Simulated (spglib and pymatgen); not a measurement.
Consider the following.

```
CELL_PARAMETERS angstrom
      0.00000     3.58352     3.58352
      3.58352     0.00000     3.58352
      3.58352     3.58352     0.00000
ATOMIC_POSITIONS crystal
  Y  0.75000 0.75000 0.75000
  Mg 0.00000 0.00000 0.00000
  Cu 0.37365 0.87905 0.37365
  Cu 0.37365 0.37365 0.87905
  Cu 0.37365 0.37365 0.37365
  Cu 0.87905 0.37365 0.37365
```

**Question.** Find the space group, the conventional cell and the occupied Wyckoff positions.

**Answer.** Cubic, point group -43m, Pearson symbol cF24; the primitive cell holds 6 atoms. Sites, in one of the equivalent choices of origin:

Space group F-43m (No. 216); a = 7.167 Å, b = 7.167 Å, c = 7.167 Å, α = 90.00°, β = 90.00°, γ = 90.00°

```csv
atom,site,symmetry,x,y,z
Y,4c,-43m,0.2500,0.2500,0.2500
Mg,4a,-43m,0.0000,0.0000,0.0000
Cu,16e,.3m,0.6263,0.6263,0.6263
```

The structure is the DFT-relaxed one (GGA, GGA+U or r2SCAN) of Materials Project entry mp-13172. Worked out with spglib and pymatgen to 0.01 Å.
